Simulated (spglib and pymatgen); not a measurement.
Space group Cmcm (No. 63); a = 3.814 Å, b = 11.121 Å, c = 7.165 Å, α = β = γ = 90.00°

```
atom  site  symmetry       x       y       z
----  ----  --------  ------  ------  ------
Y       4c       m2m  0.0000  0.5462  0.2500
Si      4c       m2m  0.0000  0.2679  0.2500
Ru      8f       m..  0.0000  0.1641  0.5570
C       4a     2/m..  0.0000  0.0000  0.0000
```

Q: List all atoms of the conventional cell.

A: 20 atoms, in fractional coordinates:

| atom | x | y | z |
|---|---|---|---|
| Y | 0.0000 | 0.4538 | 0.7500 |
| Y | 0.0000 | 0.5462 | 0.2500 |
| Y | 0.5000 | 0.0462 | 0.2500 |
| Y | 0.5000 | 0.9538 | 0.7500 |
| Si | 0.0000 | 0.2679 | 0.2500 |
| Si | 0.0000 | 0.7321 | 0.7500 |
| Si | 0.5000 | 0.2321 | 0.7500 |
| Si | 0.5000 | 0.7679 | 0.2500 |
| Ru | 0.0000 | 0.1641 | 0.5570 |
| Ru | 0.0000 | 0.1641 | 0.9430 |
| Ru | 0.0000 | 0.8359 | 0.0570 |
| Ru | 0.0000 | 0.8359 | 0.4430 |
| Ru | 0.5000 | 0.3359 | 0.0570 |
| Ru | 0.5000 | 0.3359 | 0.4430 |
| Ru | 0.5000 | 0.6641 | 0.5570 |
| Ru | 0.5000 | 0.6641 | 0.9430 |
| C | 0.0000 | 0.0000 | 0.0000 |
| C | 0.0000 | 0.0000 | 0.5000 |
| C | 0.5000 | 0.5000 | 0.0000 |
| C | 0.5000 | 0.5000 | 0.5000 |

Coordinates from mp-1205712 of the Materials Project (computed, not measured). Worked out with spglib and pymatgen to 0.01 Å.
